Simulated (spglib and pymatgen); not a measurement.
HfPOs structure problem

An unreduced description of a crystal follows.

```
HfPOs
1.0
    0.00000     0.00000     3.82172
    3.19272     5.52994     0.00000
   -6.38543     0.00000    -3.82172
Hf Os P
3 3 3
Cartesian
 -4.88514   0.10612  -0.35378
 -2.49092   2.41045  -0.35378
  1.50029   4.71477  -0.35378
 -0.62446   3.78629   1.55708
 -4.62685   2.41045  -2.26464
 -0.62446   1.03460   1.55708
 -3.02286   4.25374  -2.26464
  0.16989   2.41045  -0.35378
 -3.02286   0.56715   1.55708
```

Question: What is the symmetry of this crystal? Give space group, standard cell and sites.

Answer: Hexagonal, point group -6m2, Pearson symbol hP9; the primitive cell holds 9 atoms. Sites, in one of the equivalent choices of origin:

Space group P-62m (No. 189); a = b = 6.385 Å, c = 3.822 Å, α = β = 90.00°, γ = 120.00°

| atom | site | symmetry | x | y | z |
|---|---|---|---|---|---|
| Hf | 3g | m2m | 0.4167 | 0.4167 | 0.5000 |
| P | 2c | -6.. | 0.3333 | 0.6667 | 0.0000 |
| P | 1b | -62m | 0.0000 | 0.0000 | 0.5000 |
| Os | 3f | m2m | 0.0000 | 0.2488 | 0.0000 |

Coordinates from mp-1080463 of the Materials Project (computed, not measured). Worked out with spglib and pymatgen to 0.01 Å.
